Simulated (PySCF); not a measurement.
Gas-phase reaction: 3 SiH2F + 3 SiHCl2 + 3 SiHCl → 3 SiCl3F + 2 c-Si3H6

Energies from PySCF (xtb for GFN2), thermal terms from the rigid-rotor harmonic-oscillator model, ideal gas at 1 bar. † marks an energy on the PBE0/def2-TZVP geometry and frequencies; other levels use their own. 6-31G* has spherical d functions here. Open shells (unrestricted): SiH2F (multiplicity 2), SiHCl2 (multiplicity 2); the rest are closed-shell singlets. GFN2 has no spin-polarisation term. B3LYP is the form with VWN-RPA correlation. SiH2F, SiHCl2, SiHCl, c-Si3H6: computed as isolated molecules; such fragments, hydroxides, amides, oligomers or adducts are transient or little studied in the gas.

```tsv
level	ΔH°(298 K), kJ
B3LYP/6-31G*	-1219
B3LYP/def2-TZVP†	-1185
GFN2-xTB	…
HF/6-31G*	-995
M06-2X/def2-TZVP†	…
LDA/def2-TZVP†	…
```

Problem. Fill in the missing entries.

Solution. 
- GFN2-xTB, ΔH°(298 K), kJ: -713
- M06-2X/def2-TZVP†, ΔH°(298 K), kJ: -1269
- LDA/def2-TZVP†, ΔH°(298 K), kJ: -1517
